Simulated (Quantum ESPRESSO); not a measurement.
Field gradients of BaHBrO from a PBE PAW density (pw.x of a modified build of Quantum ESPRESSO, JTH datasets) with the all-electron reconstruction of Petrilli and co-workers. The input of pw.x:

```
&CONTROL
  calculation = 'scf'
  prefix = 'x'
  pseudo_dir = './pseudo'
  outdir = './out'
  tprnfor = .true.
/
&SYSTEM
  ibrav = 0
  nat = 16
  ntyp = 4
  ecutwfc = 60
  ecutrho = 240
  occupations = 'fixed'
  nbnd = 52
/
&ELECTRONS
  conv_thr = 1e-11
/
ATOMIC_SPECIES
Ba 137.327 Ba.GGA_PBE-JTH.UPF
H 1.008 H.GGA_PBE-JTH.UPF
Br 79.904 Br.GGA_PBE-JTH.UPF
O 15.999 O.GGA_PBE-JTH.UPF
CELL_PARAMETERS angstrom
    7.623320000000     0.000000000000     0.000000000000
    0.000000000000     4.410470000000     0.000000000000
    0.000000000000     0.000000000000    10.508770000000
ATOMIC_POSITIONS crystal
Ba     0.197420000000     0.250000000000     0.907860000000
Ba     0.802580000000     0.750000000000     0.092140000000
Ba     0.302580000000     0.750000000000     0.407860000000
Ba     0.697420000000     0.250000000000     0.592140000000
H      0.261920000000     0.250000000000     0.598260000000
H      0.738080000000     0.750000000000     0.401740000000
H      0.238080000000     0.750000000000     0.098260000000
H      0.761920000000     0.250000000000     0.901740000000
Br     0.035680000000     0.750000000000     0.676950000000
Br     0.964320000000     0.250000000000     0.323050000000
Br     0.464320000000     0.250000000000     0.176950000000
Br     0.535680000000     0.750000000000     0.823050000000
O      0.360030000000     0.250000000000     0.540010000000
O      0.639970000000     0.750000000000     0.459990000000
O      0.139970000000     0.750000000000     0.040010000000
O      0.860030000000     0.250000000000     0.959990000000
K_POINTS automatic
3 5 2 0 0 0
```
The cell comes from the Materials Project (a computed structure). It is BaHBrO in Pnma; whether this form has been observed was not checked. Stability against distortions was not tested. Forces on the atoms reach 0.22 eV/Å at this level.

Vzz is the sum of three terms, each taken along its main axis: the smooth valence density, the ions (nucleus and frozen core) with the augmentation charges of all other spheres, and the all-electron minus smooth density in the atom's own sphere. The split hangs on the datasets.  Cores are frozen. Against all-electron runs on small test molecules, this scheme's |Vzz| missed by −3 to +1 % on H, −5 % on Br, −2 to +6 % on O. Ba had no test against all-electron runs. Spin–orbit coupling is left out, a limit on Ba.

```tsv
site	smooth valence density	ions and other spheres	own sphere	Vzz (a.u.)
Ba (atoms 1, 2, 3, 4)	0.089	-0.079	?	?
H (atoms 5, 6, 7, 8)	-1.349	1.821	?	?
Br (atoms 9, 10, 11, 12)	-0.011	0.003	?	?
O (atoms 13, 14, 15, 16)	0.121	0.207	?	?
```

**Question.** Some entries are withheld; supply them.

**Answer.** 
- Ba (atoms 1, 2, 3, 4), own sphere: 1.076
- Ba (atoms 1, 2, 3, 4), Vzz (a.u.): 1.086
- H (atoms 5, 6, 7, 8), own sphere: -0.004
- H (atoms 5, 6, 7, 8), Vzz (a.u.): 0.468
- Br (atoms 9, 10, 11, 12), own sphere: -0.322
- Br (atoms 9, 10, 11, 12), Vzz (a.u.): -0.330
- O (atoms 13, 14, 15, 16), own sphere: 1.011
- O (atoms 13, 14, 15, 16), Vzz (a.u.): 1.339
